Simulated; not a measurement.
Input and output of a self-consistent single point for SrTe (I4mm, 2 atoms in the cell) (unnamed code).

Method of the run: PBE, harder PAW files (source: dft) (plane waves; the unnamed code).

The change in words: lattice scaled by 0.98; basis.ecutwfc: 420 eV → 350 eV; hamiltonian.pseudopotentials: {kind: paw} (the program's default PAW files) → {kind: paw, source: dft}. Reference geometry:
```yaml
crystal:
  lattice:
    - [0.00000, 3.33999, 3.33999]
    - [3.33999, 0.00000, 3.33999]
    - [3.33999, 3.33999, 0.00000]
  atoms:
    - { symbol: Sr, position: [0.00749, 0.00749, 0.99251] }
    - { symbol: Te, position: [0.50000, 0.50000, 0.50000] }
```

Reference input (self-consistent single point, DFT, PBE, plane waves, PAW files): basis.ecutwfc = 420 eV; kpoints.mp_grid.grid = 7 7 7; hamiltonian.xc = pbe; hamiltonian.pseudopotentials = {kind: paw} (the program's default PAW files); scf.occupations.method = fermi_dirac; scf.occupations.width = 0.05 eV. This run's input differs from it in these lines:

Input for the unnamed code:
```diff
@@ -3,5 +3,5 @@
   lattice:
-    - [0.000000, 3.339990, 3.339990]
-    - [3.339990, 0.000000, 3.339990]
-    - [3.339990, 3.339990, 0.000000]
+    - [0.000000, 3.273190, 3.273190]
+    - [3.273190, 0.000000, 3.273190]
+    - [3.273190, 3.273190, 0.000000]
   atoms:
@@ -10,3 +10,3 @@
 basis:
-  ecutwfc: 420.0
+  ecutwfc: 350.0
 kpoints:
@@ -17,4 +17,4 @@
   pseudopotentials:
-    paw: { folder: ./paw }
     kind: paw
+    source: dft
 scf:
```

Output (repeated stretches shortened):

```
SCF iter   1: F=—  HF=-10525.739004 eV  |F-HF|=—  |Δ(HF+E_count)|=         —  Δρ=5.43e-2  dr2=2.01e0  ethr=3.10e-3  ⟨swp⟩=6.5  Hψ=4163  notcnv=0
all-band conjugate gradients solve this SCF's bands
preconditioner: auto → none
SCF iter   2: F=—  HF=-10524.531949 eV  |F-HF|=—  |Δ(HF+E_count)|=    1.21e0  Δρ=1.94e-2  dr2=2.11e-1  ethr=3.10e-3  ⟨swp⟩=3.2  Hψ=1837  notcnv=0  defer=1
   [... lines left out ...]
SCF iter   5: F=—  HF=-10524.472786 eV  |F-HF|=—  |Δ(HF+E_count)|=   2.04e-4  Δρ=5.36e-4  dr2=1.09e-4  ethr=1.16e-5  ⟨swp⟩=2.0  Hψ=1208  notcnv=0
SCF iter   6: F=—  HF=-10524.472813 eV  |F-HF|=—  |Δ(HF+E_count)|=   2.67e-5  Δρ=5.29e-5  dr2=1.50e-6  ethr=4.19e-7  ⟨swp⟩=2.0  Hψ=1200  notcnv=0
SCF iter   7: F=—  HF=-10524.472816 eV  |F-HF|=—  |Δ(HF+E_count)|=   3.04e-6  Δρ=3.62e-6  dr2=1.64e-8  ethr=3.85e-10  ⟨swp⟩=9.1  Hψ=3952  notcnv=0
SCF iter   8: F=-10524.472816 eV  HF=-10524.472816 eV  |F-HF|=2.29e-10  |Δ(HF+E_count)|=   6.38e-9  Δρ=8.40e-7  dr2=5.13e-10  ethr=6.29e-11  ⟨swp⟩=2.8  Hψ=2348  notcnv=0
SCF 1 converged in 8 iterations: F = -10524.472816 eV  dr2 = 5.13e-10
Free energy (F): -10524.472816 eV
Internal energy: -10524.472816 eV  (E = F + TS)
E sigma→0 (E₀):  -10524.472816 eV
Fermi energy:    8.447181 eV
--- Forces (eV/Å), atoms counted from 1 ---
  atom   1  Sr     0.00000000     0.00000000    -0.15047238
  atom   2  Te    -0.00000000     0.00000000     0.15050323
--- Stress (GPa, compression-positive) ---
        2.595030       0.000000       0.000000
        0.000000       2.595030      -0.000000
        0.000000       0.000000       2.714368
  P = ⅓ Tr σ = 2.6348 GPa (26.348 kbar)
  The stress holds the Pulay correction. Without it, at fixed plane waves, as pw.x and ABINIT print it: P = -72.2415 GPa
```

The run converged in 8 iterations. Against the reference run the pressure goes from 0.61 to 2.63 GPa, the largest force goes from 0.127 to 0.151 eV/Å and the gap on the mesh goes from 1.796 to 1.707 eV.

The starting cell has typed, rounded lattice constants, without a prior relaxation at this level. Its lattice was rescaled by up to half a per cent. One atom was moved a little off its site on purpose. For this run, on top of that: lattice scaled by 0.98. Spin-orbit coupling is off. The unnamed code's pressure includes its estimate of the finite-basis (Pulay) stress. Without the estimate this run gives -72.24 GPa. The cutoff lies below the one recommended for these files.
